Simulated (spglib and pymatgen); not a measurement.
## TiRh in Pm-3m

Space group Pm-3m (No. 221); a = 3.1152 Å, b = 3.1152 Å, c = 3.1152 Å, α = 90.00°, β = 90.00°, γ = 90.00°

```csv
atom,site,symmetry,x,y,z
Ti,1b,m-3m,0.5000,0.5000,0.5000
Rh,1a,m-3m,0.0000,0.0000,0.0000
```

In a 2×2×2 supercell of the conventional cell, repeated periodically, the Rh atom at (0.0000, 0.0000, 0.0000) of the first cell is removed; no atom relaxes.

Problem. Which space group has the crystal after this change?

Solution. Cubic, point group m-3m (order 48, from 48), Pearson symbol cP15. Sites in one of the equivalent settings:

Space group Pm-3m (No. 221); a = b = c = 6.230 Å, α = β = γ = 90.00°

```tsv
atom	site	symmetry	x	y	z
Ti	8g	.3m	0.2500	0.2500	0.2500
Rh	3d	4/mm.m	0.0000	0.0000	0.5000
Rh	3c	4/mm.m	0.0000	0.5000	0.5000
Rh	1b	m-3m	0.5000	0.5000	0.5000
```

The structure is the DFT-relaxed one (GGA, GGA+U or r2SCAN) of Materials Project entry mp-11563. Worked out with spglib and pymatgen to 0.01 Å.
